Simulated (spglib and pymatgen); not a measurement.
Here is the system:

```yaml
crystal:
  lattice:
    - [-2.14721, 2.14721, 5.04554]
    - [2.14721, -2.14721, 5.04554]
    - [2.14721, 2.14721, -5.04554]
  atoms:
    - { symbol: Sm, position: [0.00000, 0.00000, 0.00000] }
    - { symbol: Ge, position: [0.62146, 0.62146, 0.00000] }
    - { symbol: Ge, position: [0.37854, 0.37854, 0.00000] }
    - { symbol: Pd, position: [0.25000, 0.75000, 0.50000] }
    - { symbol: Pd, position: [0.75000, 0.25000, 0.50000] }
```

Problem. What is the symmetry of this crystal? Give space group, standard cell and sites.

Solution. Tetragonal, point group 4/mmm, Pearson symbol tI10; the primitive cell holds 5 atoms. Sites, in one of the equivalent choices of origin:

Space group I4/mmm (No. 139); a = 4.294 Å, b = 4.294 Å, c = 10.091 Å, α = 90.00°, β = 90.00°, γ = 90.00°

| atom | site | symmetry | x | y | z |
|---|---|---|---|---|---|
| Sm | 2a | 4/mmm | 0.0000 | 0.0000 | 0.0000 |
| Ge | 4e | 4mm | 0.0000 | 0.0000 | 0.3785 |
| Pd | 4d | -4m2 | 0.0000 | 0.5000 | 0.2500 |

Structure: Materials Project mp-31491, relaxed with DFT. Analysis: spglib and pymatgen, 0.01 Å.
